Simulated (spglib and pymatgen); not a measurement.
## ScCoSi: a form to analyse

Space group Pnma (No. 62); a = 6.429 Å, b = 3.974 Å, c = 6.782 Å, α = β = γ = 90.00°

```csv
atom,site,symmetry,x,y,z
Sc,4c,.m.,0.0096,0.7500,0.3047
Co,4c,.m.,0.1500,0.2500,0.0595
Si,4c,.m.,0.2949,0.2500,0.3898
```

Q: Which reflections appear in the electron diffraction pattern down [101]?

A: one of each Friedel pair, out to 0.82 1/Å (kinematic intensities, thin crystal, no double diffraction; above 0.5 % of the strongest):

```csv
hkl,g (1/Å),d (Å),I (%)
1 0 -1,0.214,4.666,5.3
1 1 -1,0.331,3.025,1.2
1 -1 -1,0.331,3.025,1.2
2 0 -2,0.429,2.333,23
2 1 -2,0.497,2.012,7.7
2 -1 -2,0.497,2.012,7.7
020,0.503,1.987,100
1 2 -1,0.547,1.828,1.7
1 -2 -1,0.547,1.828,1.7
3 0 -3,0.643,1.555,3.0
2 2 -2,0.661,1.513,9.0
2 -2 -2,0.661,1.513,9.0
1 3 -1,0.785,1.274,0.8
1 -3 -1,0.785,1.274,0.8
3 2 -3,0.817,1.225,1.5
3 -2 -3,0.817,1.225,1.5
```

Structure: Materials Project mp-1103034, relaxed with DFT. Worked out with spglib and pymatgen to 0.01 Å.
